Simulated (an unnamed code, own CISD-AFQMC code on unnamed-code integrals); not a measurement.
H3NSi, SMILES `N[SiH]` (lower singlet) (charge 0, multiplicity 1). This singlet lies 1.81 eV below the relaxed triplet at the level composite: frozen-core CCSD(T) with HF/cc-pVQZ and the correlation energy extrapolated as X^-3 from cc-pVTZ and cc-pVQZ, plus CCSDT(Q) minus CCSD(T) in cc-pVDZ // PBE0-D3(BJ)/def2-TZVP (unnamed code).

Cartesian coordinates (Å):
```xyz
5

N     -0.5604    -0.0606     0.0070
Si     0.9788    -0.7676     0.2183
H     -1.4085    -0.5909     0.1332
H     -0.7470     0.8965    -0.2484
H      1.7372     0.5226    -0.1101
```
Charge 0, multiplicity 1.

Frozen-core energies in cc-pVDZ from the unnamed code at a geometry from PBE0-D3(BJ)/def2-TZVP; the HF reference has <S^2> = 0.00 and the T1 diagnostic is 0.018.

```
level    energy (Ha)
-------  -----------
HF        -345.10956
MP2       -345.37060
CCSD      -345.40043
CCSD(T)   -345.40854
```

Problem. Estimate the energies of CCSDT, CCSDT(Q), phaseless AFQMC, CISD trial (own CISD-AFQMC code on the unnamed code integrals; ±0.34 mHa) and CCSDTQ, and give each level's difference from CCSDTQ.

Solution. 
```tsv
level	energy (Ha)	difference from CCSDTQ (mHa)
MP2	-345.37060	39.37
CCSD	-345.40043	9.54
CCSD(T)	-345.40854	1.42
CCSDT	-345.40929	0.67
CCSDT(Q)	-345.41003	-0.07
phaseless AFQMC, CISD trial (own CISD-AFQMC code on the unnamed code integrals; ±0.34 mHa)	-345.41002	-0.06
CCSDTQ	-345.40996	0.00
```
